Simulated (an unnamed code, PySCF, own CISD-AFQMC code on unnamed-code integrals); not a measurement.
Members of the series SiXY, Y = fluoro; each row names its spin state. Gas-phase values, no solvent. One relaxed conformer stands for each flexible species; it need not be the lowest. Strings in code marks are SMILES.

Quantity: adiabatic spin-state energy, in eV. HF references are unrestricted for open shells and restricted for singlets. The restricted reference of `F[Si]F`, `F[Si]Cl`, `F[Si][SiH3]` and `F[SiH]` is unstable towards unrestricted orbitals. AFQMC values (own CISD-AFQMC code on the unnamed code integrals) carry a statistical error of up to ±0.015 eV (one standard error) and the bias of the phaseless constraint.

Level 1: composite: frozen-core CCSD(T) with HF/cc-pVQZ and the correlation energy extrapolated as X^-3 from cc-pVTZ and cc-pVQZ, plus phaseless AFQMC minus CCSD(T) in cc-pVDZ // PBE0-D3(BJ)/def2-TZVP (unnamed code)
Level 2: frozen-core CCSD(T) with HF/cc-pVQZ and the correlation energy extrapolated as X^-3 from cc-pVTZ and cc-pVQZ // PBE0-D3(BJ)/def2-TZVP (unnamed code)
Level 3: B3LYP/6-31G* // PBE0-D3(BJ)/def2-TZVP (PySCF)
Level 4: B3LYP/LANL2DZ // PBE0-D3(BJ)/def2-TZVP (PySCF)

| species | level 1 | level 2 | level 3 | level 4 |
|---|---|---|---|---|
| `F[Si]F`: multiplicity 3 minus multiplicity 1 | 3.21 | … | … | … |
| `N[Si]F`: multiplicity 3 minus multiplicity 1 | 2.78 | 2.77 | 2.76 | 2.70 |
| `O[Si]F`: multiplicity 3 minus multiplicity 1 | 3.06 | … | … | 2.96 |
| `F[Si][SiH3]`: multiplicity 3 minus multiplicity 1 | 1.08 | 1.07 | 1.13 | 1.04 |
| `F[Si]Cl`: multiplicity 3 minus multiplicity 1 | 2.74 | 2.73 | 2.77 | 2.57 |
| `F[SiH]`: multiplicity 3 minus multiplicity 1 | … | 1.68 | 1.70 | 1.48 |

### Question
Complete the blanks.

### Answer

- `F[Si]F`: multiplicity 3 minus multiplicity 1, level 2: 3.20
- `F[Si]F`: multiplicity 3 minus multiplicity 1, level 3: 3.30
- `F[Si]F`: multiplicity 3 minus multiplicity 1, level 4: 3.05
- `O[Si]F`: multiplicity 3 minus multiplicity 1, level 2: 3.05
- `O[Si]F`: multiplicity 3 minus multiplicity 1, level 3: 3.08
- `F[SiH]`: multiplicity 3 minus multiplicity 1, level 1: 1.69
